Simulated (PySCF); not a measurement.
Gas-phase reaction: 3 TaOF3 + 2 N2 + 2 NF3 ⇌ 3 TaF5 + 3 N2O

Energies from PySCF, thermal terms from the rigid-rotor harmonic-oscillator model, ideal gas at 1 bar. † marks an energy on the PBE0/def2-TZVP geometry and frequencies; other levels use their own. MP2 and CCSD(T) freeze the core. All species are closed-shell singlets. B3LYP is the form with VWN-RPA correlation. Ta: scalar-relativistic def2 core potential, no spin-orbit coupling. TaOF3: computed as isolated molecules; such fragments, hydroxides, amides, oligomers or adducts are transient or little studied in the gas. MP2 isn't extrapolated to the basis-set limit; its ΔH°(298 K) is -976.1 kJ in def2-SVP and -916.2 kJ in def2-TZVPP. CCSD(T) isn't extrapolated to the basis-set limit; its ΔH°(298 K) is -920.6 kJ in def2-SVP and -866.0 kJ in def2-TZVPP. The harmonic model lacks anharmonicity and excited electronic states, which grow with temperature; levels with a mode under 35 cm⁻¹ are left out. Soft modes under 120 cm⁻¹ make the harmonic entropy rough for TaF5.

ΔH° and ΔS° at 298 K: B3LYP/def2-TZVP† -900 kJ, -174 J/K; CCSD(T)/def2-TZVPP† -866 kJ, -174 J/K; MP2/def2-TZVPP† -916 kJ, -174 J/K; PBE/def2-SVP -1021 kJ, -175 J/K.

Question: With the heat capacities included, give log10 K (1 bar) at 500, 1200, 1600, 1800, 2500 K from B3LYP/def2-TZVP†, CCSD(T)/def2-TZVPP†, MP2/def2-TZVPP†, PBE/def2-SVP.

Answer: 
```tsv
T (K)	B3LYP/def2-TZVP†	CCSD(T)/def2-TZVPP†	MP2/def2-TZVPP†	PBE/def2-SVP
500	85.0	81.5	86.7	97.6
1200	30.6	29.1	31.3	35.7
1600	21.0	19.9	21.5	24.8
1800	17.8	16.8	18.3	21.1
2500	10.7	10.0	11.1	13.1
```
